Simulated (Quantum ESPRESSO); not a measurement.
## Converging the SCF threshold: CdS (P3m1, 4 atoms in the cell)

```
CdS
1.0
    4.15242     0.00000     0.00000
   -2.07621     3.59610     0.00000
    0.00000     0.00000     6.74016
Cd S
2 2
Direct
  0.66667   0.33333   0.50742
  0.33333   0.66667   0.00000
  0.66667   0.33333   0.87700
  0.33333   0.66667   0.37700
```

Level of theory: PBEsol, GBRV 1.5 ultrasoft (PBESOL) pseudopotentials (plane waves; Quantum ESPRESSO 7.5).

Base settings: ecutwfc = 40 Ry; ecutrho = 200 Ry; occupations = smearing; smearing = fermi-dirac; degauss = 0.00147 Ry; potentials = {Cd: cd_pbesol_v1.uspp.F.UPF, S: s_pbesol_v1.4.uspp.F.UPF}; K_POINTS = automatic 3 3 2 0 0 0; conv_thr = 1e-10 Ry.

The mesh stays at the base's, so the ladder's end is converged at best in this setting alone.

Only quantities that move along the ladder and can be compared are tabulated; the gap is left out on so coarse a mesh.

The count of work is k-points × plane waves × bands × iterations; it is no time. 

The starting cell has typed, rounded lattice constants, without a prior relaxation at this level. Its lattice was rescaled by up to half a per cent. One atom was moved a little off its site on purpose.

| conv_thr | free energy less the last step's (meV/atom) | largest difference of a force vector from the last step's (eV/Å) | count of work / last |
|---|---|---|---|
| 0.0073 Ry | 3.15 | 0.227 | 0.21 |
| 0.00073 Ry | 1.52 | 0.442 | 0.29 |
| 7.3e-05 Ry | 0.02 | 0.031 | 0.43 |
| 7.3e-06 Ry | 0.02 | 0.031 | 0.43 |
| 7.3e-07 Ry | 0.00 | 0.012 | 0.57 |
| 7.3e-08 Ry | 0.00 | 0.001 | 0.64 |
| 7.3e-09 Ry | 0.00 | 0.000 | 0.71 |
| 7.3e-10 Ry | 0.00 | 0.000 | 0.79 |
| 1e-10 Ry | 0.00 | 0.000 | 0.79 |
| 7.3e-12 Ry | 0.00 | 0.000 | 0.93 |
| 7.3e-14 Ry | 0.00 | 0.000 | 1.0 |

Coarsest conv_thr that holds the free energy within 1 meV/atom of the last step, with all finer ones: 7.3e-05 Ry, at 0.43 of the last step's count of work; the step before is off by 1.5 meV/atom.

Coarsest conv_thr that holds the forces within 0.01 eV/Å of the last step, with all finer ones: 7.3e-08 Ry; the step before is off by 0.012 eV/Å.
